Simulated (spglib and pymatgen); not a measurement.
## Rb2CoF4 in I4/mmm

Space group I4/mmm (No. 139); a = b = 4.2037 Å, c = 13.8779 Å, α = β = γ = 90.00°

| atom | site | symmetry | x | y | z |
|---|---|---|---|---|---|
| Rb | 4e | 4mm | 0.0000 | 0.0000 | 0.3548 |
| Co | 2a | 4/mmm | 0.0000 | 0.0000 | 0.0000 |
| F | 4c | mmm. | 0.0000 | 0.5000 | 0.0000 |
| F | 4e | 4mm | 0.0000 | 0.0000 | 0.1467 |

Problem. Generate every atomic position in the conventional cell.

Solution. 14 atoms, in fractional coordinates:

```tsv
atom	x	y	z
Rb	0.0000	0.0000	0.3548
Rb	0.0000	0.0000	0.6452
Rb	0.5000	0.5000	0.1452
Rb	0.5000	0.5000	0.8548
Co	0.0000	0.0000	0.0000
Co	0.5000	0.5000	0.5000
F	0.0000	0.5000	0.0000
F	0.0000	0.5000	0.5000
F	0.5000	0.0000	0.0000
F	0.5000	0.0000	0.5000
F	0.0000	0.0000	0.1467
F	0.0000	0.0000	0.8533
F	0.5000	0.5000	0.3533
F	0.5000	0.5000	0.6467
```

The structure is the DFT-relaxed one (GGA, GGA+U or r2SCAN) of Materials Project entry mp-559959. Worked out with spglib and pymatgen to 0.01 Å.
